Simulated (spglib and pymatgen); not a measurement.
Space group Pnma (No. 62); a = 21.267 Å, b = 4.338 Å, c = 7.422 Å, α = 90.00°, β = 90.00°, γ = 90.00°

```tsv
atom	site	symmetry	x	y	z
Ca	4c	.m.	0.0016	0.2500	0.7142
Ca	4c	.m.	0.1663	0.2500	0.7926
Ca	4c	.m.	0.1669	0.7500	0.2054
Cu	4c	.m.	0.0977	0.2500	0.4157
Cu	4c	.m.	0.2350	0.2500	0.4113
Cu	4c	.m.	0.4372	0.2500	0.4187
Ge	4c	.m.	0.0690	0.2500	0.0916
Ge	4c	.m.	0.2698	0.2500	0.0815
Ge	4c	.m.	0.3981	0.2500	0.0849
```

Q: Describe the stacking of atomic layers parallel to (011) and the surface mesh of an ideal cut.

A: Surface mesh 8.597 Å × 21.267 Å, angle 90.0°, area 182.83 Å². The stacking repeats (up to a lateral shift) every 3.745 Å. Layers (atoms within 0.1 Å grouped), per mesh:

```csv
layer,height (Å),atoms,gap to next (Å)
1,0.02,Ge6 Cu6,1.10
2,1.13,Ca6,0.31
3,1.43,Ca6,1.10
4,2.54,Cu6 Ge6,1.23
```

The structure is the DFT-relaxed one (GGA, GGA+U or r2SCAN) of Materials Project entry mp-21779. By spglib and pymatgen, symprec 0.01 Å.
